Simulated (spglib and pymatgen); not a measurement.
Consider the following.

```xyz
24
Lattice="0.0000 5.3731 5.3731 5.3731 0.0000 5.3731 5.3731 5.3731 0.0000" Properties=species:S:1:pos:R:3 pbc="T T T"
Al     5.3731     5.3731     8.5994
Al     2.6865     2.6865     0.5398
Al     5.3731     5.3731     2.1468
Al     2.6865     2.6865     4.8333
Al     8.5994     5.3731     5.3731
Al     0.5398     2.6865     2.6865
Al     2.1468     5.3731     5.3731
Al     4.8333     2.6865     2.6865
Al     5.3731     8.5994     5.3731
Al     2.6865     0.5398     2.6865
Al     5.3731     2.1468     5.3731
Al     2.6865     4.8333     2.6865
Fe     4.4066     6.3396     6.3396
Fe     7.0931     7.0931     9.0261
Fe     6.3396     4.4066     6.3396
Fe     9.0261     9.0261     9.0261
Fe     4.4066     4.4066     4.4066
Fe     7.0931     9.0261     7.0931
Fe     6.3396     6.3396     4.4066
Fe     9.0261     7.0931     7.0931
Si     6.7163     4.0298     4.0298
Si     4.0298     4.0298     6.7163
Si     4.0298     6.7163     4.0298
Si     6.7163     6.7163     6.7163
```

Determine the space group and list the independent atoms.

Cubic, point group m-3m, Pearson symbol cF96; the primitive cell holds 24 atoms. Sites, in one of the equivalent choices of origin:

Space group Fd-3m, origin choice 1 (No. 227); a = 10.7461 Å, b = 10.7461 Å, c = 10.7461 Å, α = 90.00°, β = 90.00°, γ = 90.00°

| atom | site | symmetry | x | y | z |
|---|---|---|---|---|---|
| Al | 48f | 2.mm | 0.0000 | 0.0000 | 0.3002 |
| Fe | 32e | .3m | 0.3399 | 0.3399 | 0.3399 |
| Si | 16c | .-3m | 0.1250 | 0.1250 | 0.1250 |

The structure is the DFT-relaxed one (GGA, GGA+U or r2SCAN) of Materials Project entry mp-1190708. Analysis: spglib and pymatgen, 0.01 Å.
